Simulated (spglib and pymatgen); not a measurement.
```cif
data_C3Cl3Gd6
_chemical_formula_sum 'Gd6 C3 Cl3'
_space_group_name_H-M_alt 'R-3m :H'
_space_group_IT_number 166
_space_group_name_Hall '-R 3 2"'
_cell_length_a 3.69707
_cell_length_b 3.69707
_cell_length_c 20.57316
_cell_angle_alpha 90.000
_cell_angle_beta 90.000
_cell_angle_gamma 120.000
loop_
_atom_site_label
_atom_site_type_symbol
_atom_site_symmetry_multiplicity
_atom_site_Wyckoff_symbol
_atom_site_fract_x
_atom_site_fract_y
_atom_site_fract_z
_atom_site_occupancy
Gd1 Gd 6 c 0.00000 0.00000 0.22948 1
C1 C 3 b 0.00000 0.00000 0.50000 1
Cl1 Cl 3 a 0.00000 0.00000 0.00000 1
```

**Question.** How many optical modes are there at Γ, of which symmetry, and which show in IR and Raman spectra?

**Answer.** Point group -3m, 4 atoms in the primitive cell, 12 modes. Γ = A1g + Eg + 3A2u + 3Eu. Acoustic: A2u + Eu. IR active: 2A2u + 2Eu. Raman active: A1g + Eg. Silent: none. (Labels as in phonopy's character tables, standard setting.)

Coordinates from mp-28638 of the Materials Project (computed, not measured). By spglib and pymatgen, symprec 0.01 Å.
